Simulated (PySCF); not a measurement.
Gas-phase reaction: 2 H2Te + C4H8 (isobutene) ⇌ 2 Te(CH3)2

Method: PySCF energies plus ideal-gas RRHO corrections (1 bar). † marks an energy on the PBE0/def2-TZVP geometry and frequencies; other levels use their own. MP2 and CCSD(T) freeze the core. All species are closed-shell singlets. Te: scalar-relativistic def2 core potential, no spin-orbit coupling. MP2 isn't extrapolated to the basis-set limit; its ΔH°(298 K) is -27.1 kJ in def2-SVP and -91.6 kJ in def2-TZVPP. CCSD(T) isn't extrapolated to the basis-set limit. The harmonic model lacks anharmonicity and excited electronic states, which grow with temperature; levels with a mode under 35 cm⁻¹ are left out. Internal rotation in C4H8 (isobutene) is treated as a harmonic vibration of one conformer, which makes the entropy rough. Soft modes under 120 cm⁻¹ make the harmonic entropy rough for Te(CH3)2.

```
level              ΔE electronic, kJ  ΔH°(298 K), kJ  ΔS°(298 K), J/K  ΔG°(1600 K), kJ
-----------------  -----------------  --------------  ---------------  ---------------
BLYP/def2-TZVP†                  -81             -45             -118              134
CCSD(T)/def2-SVP†                -40              -4             -118              175
MP2/def2-SVP†                    -63             -27             -118              152
PBE/def2-TZVP†                  -104             -68             -118              111
PBE0/def2-TZVP                  -105             -70             -118              110
```
ΔH° is lowest at PBE0/def2-TZVP and highest at CCSD(T)/def2-SVP†. No reference value is set beside these.
